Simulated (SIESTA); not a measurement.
**Cost against accuracy: SCF.FreeE.Tolerance for AlHSO5 (P1, 16 atoms in the cell)**

Cell: a = 5.0956 Å, b = 5.0956 Å, c = 7.0754 Å, α = 109.90°, β = 109.90°, γ = 90.78°.

Method of the run: LDA PW92, numerical atomic orbitals DZP, PseudoDojo LDA standard norm-conserving potentials (rewritten from UPF to PSML) in SIESTA.

Base settings: XC.functional = LDA; XC.authors = PW92; potentials = PseudoDojo LDA standard; PAO.BasisSize = DZP; PAO.EnergyShift = 0.01 Ry; MeshCutoff = 300 Ry; kgrid.MonkhorstPack = 4 4 3; OccupationFunction = FD; ElectronicTemperature = 10 K; MaxSCFIterations = 150.

Misses are taken against the tightest run, 1.0E-12 eV (SCF.DM.Tolerance: 1.0E-04 → default; SCF.DM.Converge: default → false; SCF.H.Converge: default → false; SCF.FreeE.Converge: default → true), which need not be fully converged itself. The energy is the free energy per atom.

Core times come from one kind of shared machine and are given to one figure; runs under 30 s give none.

The starting cell comes from a database of computed structures (which also holds hypothetical and non-ambient phases and stackings), without a prior relaxation at this level. Its atoms were displaced at random from the sites of space group no. 15. Values carry the incompleteness of an atom-centred basis. In the base run, forces exceed 1 eV/Å.

| SCF.FreeE.Tolerance | energy less reference (meV/atom) | largest difference in the force on any atom (eV/Å) | gap on the mesh less reference (eV) | core time / reference (rough) |
|---|---|---|---|---|
| 1.0E-01 eV (SCF.DM.Tolerance: 1.0E-04 → default; SCF.DM.Converge: default → false; SCF.H.Converge: default → false; SCF.FreeE.Converge: default → true) | 5.25 | 0.235 | 0.299 | 0.3 |
| 1.0E-02 eV (SCF.DM.Tolerance: 1.0E-04 → default; SCF.DM.Converge: default → false; SCF.H.Converge: default → false; SCF.FreeE.Converge: default → true) | 5.25 | 0.235 | 0.299 | 0.3 |
| 1.0E-03 eV (SCF.DM.Tolerance: 1.0E-04 → default; SCF.DM.Converge: default → false; SCF.H.Converge: default → false; SCF.FreeE.Converge: default → true) | 0.01 | 0.008 | 0.010 | 0.3 |
| 1.0E-04 eV (SCF.DM.Tolerance: 1.0E-04 → default; SCF.DM.Converge: default → false; SCF.H.Converge: default → false; SCF.FreeE.Converge: default → true) | 0.01 | 0.018 | 0.003 | 0.4 |
| 1.0E-05 eV (SCF.DM.Tolerance: 1.0E-04 → default; SCF.DM.Converge: default → false; SCF.H.Converge: default → false; SCF.FreeE.Converge: default → true) | 0.00 | 0.000 | 0.000 | 0.5 |
| 1.0E-06 eV (SCF.DM.Tolerance: 1.0E-04 → default; SCF.DM.Converge: default → false; SCF.H.Converge: default → false; SCF.FreeE.Converge: default → true) | 0.00 | 0.000 | 0.000 | 0.5 |
| 1.0E-08 eV (SCF.DM.Tolerance: 1.0E-04 → default; SCF.DM.Converge: default → false; SCF.H.Converge: default → false; SCF.FreeE.Converge: default → true) | 0.00 | 0.000 | 0.000 | 0.5 |
| 1.0E-10 eV (SCF.DM.Tolerance: 1.0E-04 → default; SCF.DM.Converge: default → false; SCF.H.Converge: default → false; SCF.FreeE.Converge: default → true) | 0.00 | 0.000 | 0.000 | 0.5 |
| 1.0E-12 eV (SCF.DM.Tolerance: 1.0E-04 → default; SCF.DM.Converge: default → false; SCF.H.Converge: default → false; SCF.FreeE.Converge: default → true) | 0.00 | 0.000 | 0.000 | 1 |

Coarsest setting among those run that, with all tighter ones, holds the energy within 1 meV/atom of the reference: 1.0E-03 eV (SCF.DM.Tolerance: 1.0E-04 → default; SCF.DM.Converge: default → false; SCF.H.Converge: default → false; SCF.FreeE.Converge: default → true), off by 0.01 meV/atom; it needs about 0.3 of the reference's time.
